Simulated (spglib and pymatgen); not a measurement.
# YbAsPt: one structure

Given:

```
YbAsPt
1.0
    4.30925     0.00000     0.00000
   -2.15463     3.73192     0.00000
    0.00000     0.00000    15.56882
Yb As Pt
4 4 4
Direct
  0.00000   0.00000   0.50000
  0.00000   0.00000   0.00000
  0.00000   0.00000   0.25000
  0.00000   0.00000   0.75000
  0.66667   0.33333   0.87082
  0.33333   0.66667   0.12918
  0.33333   0.66667   0.37082
  0.66667   0.33333   0.62918
  0.66667   0.33333   0.37816
  0.33333   0.66667   0.62184
  0.33333   0.66667   0.87816
  0.66667   0.33333   0.12184
```

Problem. Determine the space group and list the independent atoms.

Solution. Hexagonal, point group 6/mmm, Pearson symbol hP12; the primitive cell holds 12 atoms. Sites, in one of the equivalent choices of origin:

Space group P6₃/mmc (No. 194); a = 4.309 Å, b = 4.309 Å, c = 15.569 Å, α = 90.00°, β = 90.00°, γ = 120.00°

```
atom  site  symmetry       x       y       z
----  ----  --------  ------  ------  ------
Yb      2a      -3m.  0.0000  0.0000  0.0000
Yb      2b      -6m2  0.0000  0.0000  0.2500
As      4f       3m.  0.3333  0.6667  0.1292
Pt      4f       3m.  0.6667  0.3333  0.1218
```

Coordinates from mp-1101973 of the Materials Project (computed, not measured). By spglib and pymatgen, symprec 0.01 Å.
